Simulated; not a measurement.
HCl$_{5}$Si$_{2}$, charge -1, doublet, at a GFN2-xTB geometry (a state made from the parent by changing its charge; the spin is typed, not shown lowest) (a gas-phase anion, which may not be bound at this level); CCSD(T)/STO-3G.

Here is a job for the program.
Input for the program:
```yaml
crystal:
  periodic: [false, false, false]
  atoms:
    - {symbol: Cl, position_ang: [2.00365584, -1.98281306, 0.40230230]}
    - {symbol: Si, position_ang: [1.45854084, -0.23801100, -0.60294710]}
    - {symbol: Cl, position_ang: [2.52260769, 1.26642495, 0.37503303]}
    - {symbol: Si, position_ang: [-0.71568599, 0.11546027, 0.13756607]}
    - {symbol: Cl, position_ang: [-2.36389574, 0.39125038, 1.63251723]}
    - {symbol: Cl, position_ang: [-1.19921545, 1.84676926, -0.97595558]}
    - {symbol: Cl, position_ang: [-1.71731132, -1.39710933, -0.94873129]}
    - {symbol: H, position_ang: [2.42073467, -0.40116737, -1.73248226]}
basis:
  gaussian:
    orbitals: STO-3G
total_charge: -1
magnetization: {spin_polarized: true, initial_magnetization: 1}
correlation: {method: ccsd_t}
```

Output, abridged:

```
Functional definition: HF
704 factors; integrals over basis functions are off by at most 2.7e-5 eV
mean field evaluation 1: about -77408.4466 eV, gradient 2.1e1 eV
mean field evaluation 2: about -77408.5455 eV, gradient 2.1e1 eV
mean field evaluation 4: about -77413.7017 eV, gradient 1.5e0 eV
mean field evaluation 8: about -77413.7656 eV, gradient 1.4e-2 eV
mean field evaluation 16: about -77413.6492 eV, gradient 4.1e-1 eV
mean field evaluation 32: about -77407.4108 eV, gradient 6.6e-2 eV
mean field -77413.76558333 eV, -2844.9034122522 hartree, gradient 8.8e-7 eV, S^2 0.773387; 0 other end points of the search recorded, 0 dependent functions left out
35 core orbitals not correlated
reference -77413.76558333 eV, -2844.9034122522 hartree; 23, 22 occupied and 6, 7 virtual orbitals, 704 factors
second order -1.98149493 eV of doubles, -0.00000000 eV of singles
cycle   1  -2.36891036 eV  change   -3.9e-1 eV  update   6.9e-2
cycle   2  -2.58266671 eV  change   -2.1e-1 eV  update   2.5e-2
cycle   3  -2.60599587 eV  change   -2.3e-2 eV  update   7.0e-3
cycle   4  -2.60742223 eV  change   -1.4e-3 eV  update   2.9e-3
cycle   5  -2.60767778 eV  change   -2.6e-4 eV  update   8.5e-4
cycle   6  -2.60778439 eV  change   -1.1e-4 eV  update   3.3e-4
cycle   7  -2.60772034 eV  change    6.4e-5 eV  update   1.3e-4
cycle   8  -2.60771374 eV  change    6.6e-6 eV  update   5.1e-5
perturbative correction -0.06539102 eV, -0.0024030755 hartree
Total energy: -77416.43868808 eV, -2845.0016470402 hartree
```
